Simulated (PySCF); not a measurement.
Gas-phase reaction: GeH₂F₂ + 4 H = GeH₄ + 2 HF

Method: PySCF energies plus ideal-gas RRHO corrections (1 bar). † marks an energy on the PBE0/def2-TZVP geometry and frequencies. MP2 freezes the core. Open shells (unrestricted): H (multiplicity 2); the rest are closed-shell singlets. Ge: all electrons, no relativistic terms. GeH₂F₂: computed as isolated molecules; such fragments, hydroxides, amides, oligomers or adducts are transient or little studied in the gas. MP2 isn't extrapolated to the basis-set limit; its ΔH°(298 K) is -663.1 kJ in def2-SVP and -714.9 kJ in def2-TZVPP. The harmonic model lacks anharmonicity and excited electronic states, which grow with temperature; levels with a mode under 35 cm⁻¹ are left out.

ΔH° and ΔS° at 298 K: BLYP/def2-TZVP† -743 kJ, -172 J/K; HF/def2-TZVP† -538 kJ, -172 J/K; MP2/def2-SVP† -663 kJ, -172 J/K; PBE0/def2-QZVP† -740 kJ, -172 J/K; PBE0/def2-SVP† -706 kJ, -172 J/K.

### Question
With the heat capacities included, give log10 K (1 bar) at 500, 600, 1200, 1400, 1600 K from BLYP/def2-TZVP†, HF/def2-TZVP†, MP2/def2-SVP†, PBE0/def2-QZVP†, PBE0/def2-SVP†.

### Answer
```tsv
T (K)	BLYP/def2-TZVP†	HF/def2-TZVP†	MP2/def2-SVP†	PBE0/def2-QZVP†	PBE0/def2-SVP†
500	68.4	47.0	60.1	68.1	64.5
600	55.3	37.5	48.3	55.0	52.1
1200	22.0	13.1	18.6	21.9	20.4
1400	17.2	9.6	14.2	17.1	15.8
1600	13.5	6.9	10.9	13.5	12.3
```
